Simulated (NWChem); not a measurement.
Isomers of CH6FNOSi, each optimised at B3LYP/6-31G* with NWChem, gas phase unless a solvent is named. Flexible species stand in one conformer each, which need not be the lowest. Pople sets run with spherical d functions. Relative energies count from the lowest isomer at each level and are electronic, without zero-point energy, on those geometries.

A: N[Si@@H](O)CF
B: O(C)[SiH](N)F
C: CN[Si@H](O)F
D: [Si@H](CN)(O)F

| quantity | A | B | C | D |
|---|---|---|---|---|
| relative energy, B3LYP/def2-TZVP (kcal/mol) | 44.8 | (withheld) | 0.0 | 20.4 |
| orbital gap (eV), B3LYP/6-31G* | 8.01 | (withheld) | 7.99 | 7.13 |
| SMD solvation free energy in toluene, B3LYP/6-31G* (kcal/mol) | -3.7 | (withheld) | -3.7 | -4.2 |

**Question.** Some entries are withheld; supply them.

**Answer.** 
- relative energy, B3LYP/def2-TZVP (kcal/mol), B: 2.8
- orbital gap (eV), B3LYP/6-31G*, B: 8.85
- SMD solvation free energy in toluene, B3LYP/6-31G* (kcal/mol), B: -2.9
